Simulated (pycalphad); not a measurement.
Computed with pycalphad from the COST 507 light-alloy database (1999), at 1 atm. These are 1990s assessments: newer ones move some temperatures and phases. Amounts are mole fractions of atoms. Diffusion is slow at the low end, where real alloys seldom reach equilibrium.

Problem. Give the equilibrium state of Mg-4.613Al-0.2344Li (wt.%) at 390 K.

Solution. hcp, fraction 0.930, with 1.3 Al, 0.03 Li wt.%; ALMG_GAMMA, fraction 0.056, with 44.0 Al, no Li wt.%; ALLI, fraction 0.015, with 80.0 Al, 19.9 Li wt.%.

Problem. Give the equilibrium state of Mg-4.613Al-0.2344Li (wt.%) at 870 K.

Solution. 
```
T = 870.00 K, P = 101325 Pa, N = 1 mol of atoms
G = -39209 J/mol, H = 18084 J/mol, S = 65.85 J/(mol K)  (SER reference)
chemical potentials (J/mol): Mg -38245, Al -53821, Li -76993
phase             fraction      x(Mg)      x(Al)      x(Li)
HCP_A3              0.7461     0.9675     0.0253     0.0072
LIQUID              0.2539     0.8999     0.0891     0.0110
```

Database names, with the compositions (at.%) that they take in these runs: ALMG_GAMMA: Mg 59 Al 41; ALLI: Al 51 Li 49. HCP_A3 is hcp. An entry "none" or "no" means that the model of the phase leaves that element out.
